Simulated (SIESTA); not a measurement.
SIESTA 5.4.2, DFT, PBE, numerical atomic orbitals DZP, PseudoDojo PBE standard norm-conserving (rewritten from UPF to PSML): NaZnSO4F (from the phase in space group 15, mp-1189154) (O8F2Na2S2Zn2), 16 atoms. Basis and mesh were picked for this test and aren't claimed converged.

| Property | Value |
|---|---|
| cell | 5.52, 5.52, 7.25 Å; 104.4, 104.4, 103.7° |
| task | scf |
| k mesh | 4×4×4 |
| PAO.BasisSize | DZP |
| PAO.EnergyShift | 0.01 Ry |
| MeshCutoff | 300 Ry |
| ElectronicTemperature | 300 K |
| MaxSCFIterations | 200 |
| SCF.DM.Tolerance | 0.0001 |
| Diag.ParallelOverK | true |
| SolutionMethod | diagon (default) |
| Diag.Algorithm | Divide-and-Conquer (default) |
| SCF.H.Tolerance | 0.001 eV (default) |
| k-points | 44 |
| basis orbitals | 212 |
| electrons | 132 |
| real-space mesh | 54×54×72 |

Settings of this run: SCF.Mixer.Method = Pulay, SCF.Mixer.Weight = 0.01, SCF.Mixer.History = 6, SCF.Mix = Hamiltonian, SCF.Mixer.Restart = 0, SCF.Mix.First = true, SCF.Mixer.Variant = stable; 2 ranks.

| iteration | FreeEng (eV) | dDmax | dHmax (eV) |
|---|---|---|---|
| 1 | -19351.326192 | 1.430941 | 36.300593 |
| 2 | -19358.648551 | 0.088698 | 33.445429 |
| 3 | -19388.863970 | 0.415432 | 17.024126 |
| 4 | -19399.563072 | 0.562030 | 1.371362 |
| 5 | -19399.656318 | 0.026501 | 1.268570 |
| 6 | -19399.859401 | 0.042294 | 0.697657 |
| 7 | -19399.858299 | 0.017826 | 0.668560 |
| 8 | -19399.884951 | 0.016294 | 0.184394 |
| 9 | -19399.859182 | 0.014416 | 0.449112 |
| 10 | -19399.887215 | 0.013263 | 0.061920 |
| 11 | -19399.887440 | 0.002777 | 0.058390 |
| 12 | -19399.887752 | 0.001980 | 0.006374 |
| 13 | -19399.887752 | 0.000189 | 0.006532 |
| 14 | -19399.887752 | 0.000025 | 0.006555 |
| 15 | -19399.887757 | 0.000171 | 0.005016 |
| 16 | -19399.887758 | 0.000014 | 0.004961 |
| 17 | -19399.887762 | 0.000223 | 0.005980 |
| 18 | -19399.887762 | 0.000042 | 0.005803 |
| 19 | -19399.887763 | 0.000021 | 0.005591 |
| 20 | -19399.887763 | 0.000023 | 0.005225 |
| 21 | -19399.887763 | 0.000084 | 0.003838 |
| 22 | -19399.887764 | 0.000018 | 0.003591 |
| 23 | -19399.887764 | 0.000084 | 0.003221 |
| 24 | -19399.887764 | 0.000019 | 0.003197 |
| 25 | -19399.887765 | 0.000147 | 0.000752 |
| 26 | -19399.887765 | 0.000001 | 0.000729 |

It converged after 26 SCF iterations.

Q: Which change of one setting makes this cycle converge in far fewer steps?

A: Several could match; the one computed here: SCF.Mixer.Weight = 0.5 (10 SCF iterations) or SCF.Mixer.Weight = 0.25 (11 SCF iterations) or SCF.Mixer.Weight = 0.8 (12 SCF iterations), all else kept. The other changes of this size gave: SCF.Mixer.Weight = 0.05 (17). The first change moves the result by: energy equal as printed, forces (largest component) 0.27 meV/Å, pressure 0.0012 GPa. Counts are of single runs.
